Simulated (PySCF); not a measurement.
Gas-phase reaction: 4 SnO + 3 CO2 → 4 SnO2 + C3O2

Computed with PySCF and rigid-rotor harmonic-oscillator thermochemistry at 1 bar. † marks an energy on the PBE0/def2-TZVP geometry and frequencies; other levels use their own. CCSD(T) freezes the core. All species are closed-shell singlets. Sn: scalar-relativistic def2 core potential, no spin-orbit coupling. SnO2: computed as isolated molecules; such fragments, hydroxides, amides, oligomers or adducts are transient or little studied in the gas. CCSD(T) isn't extrapolated to the basis-set limit; its ΔH°(298 K) is 1369.3 kJ in def2-SVP and 1138.2 kJ in def2-TZVPP. The harmonic model lacks anharmonicity and excited electronic states, which grow with temperature; levels with a mode under 35 cm⁻¹ are left out. Soft modes under 120 cm⁻¹ make the harmonic entropy rough for C3O2. Warning, large T1 diagnostic: C3O2, SnO, SnO2 (CCSD(T)/def2-TZVPP†).

ΔH° and ΔS° at 298 K: CCSD(T)/def2-TZVPP† 1138 kJ, -268 J/K; PBE/def2-SVP 1183 kJ, -273 J/K; PBE0/def2-QZVP† 1116 kJ, -268 J/K; PBE0/def2-TZVP 1127 kJ, -268 J/K.

Problem. With the heat capacities included, give log10 K (1 bar) at 500, 600, 800, 1000, 1800 K from CCSD(T)/def2-TZVPP†, PBE/def2-SVP, PBE0/def2-QZVP†, PBE0/def2-TZVP.

Solution. 
```
T (K)  CCSD(T)/def2-TZVPP†  PBE/def2-SVP  PBE0/def2-QZVP†  PBE0/def2-TZVP
-----  -------------------  ------------  ---------------  --------------
500                 -132.7        -137.6           -130.3          -131.5
600                 -112.8        -116.9           -110.8          -111.8
800                  -87.7         -90.9            -86.2           -87.0
1000                 -72.6         -75.2            -71.4           -72.0
1800                 -45.4         -47.0            -44.7           -45.1
```
